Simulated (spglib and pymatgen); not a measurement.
Simulated powder pattern, Co Kα, λ = 1.79026 Å (kinematic, ideal powder, no thermal factors, no anomalous dispersion; the 14 strongest lines at most, above 1 %, up to 2θ = 90°):

```
2θ (°)  I/Imax (%)
------  ----------
28.97           65
37.62           24
39.11          100
43.62           51
44.03           45
55.39           35
59.70           76
60.02           17
62.67           21
66.66           24
67.59           36
69.59          8.6
73.14           21
83.39           13
```

Q: Which structure gives this pattern?
A. MgS, Fm-3m (No. 225), a = b = c = 5.2088 Å, α = β = γ = 90.00°
B. CdS, F-43m (No. 216), a = b = c = 5.8859 Å, α = β = γ = 90.00°
C. BeS, F-43m (No. 216), a = b = c = 4.8703 Å, α = β = γ = 90.00°
D. MnS2, Pnnm (No. 58), a = 4.6816 Å, b = 5.5529 Å, c = 3.2580 Å, α = β = γ = 90.00°

A: D, MnS2, Pnnm (No. 58), a = 4.6816 Å, b = 5.5529 Å, c = 3.2580 Å, α = β = γ = 90.00°

Other candidates: MgS, DFT-relaxed, Materials Project mp-1315; BeS, DFT-relaxed, Materials Project mp-422; CdS, DFT-relaxed, Materials Project mp-2469.

Coordinates from mp-1018804 of the Materials Project (computed, not measured). By spglib and pymatgen, symprec 0.01 Å.
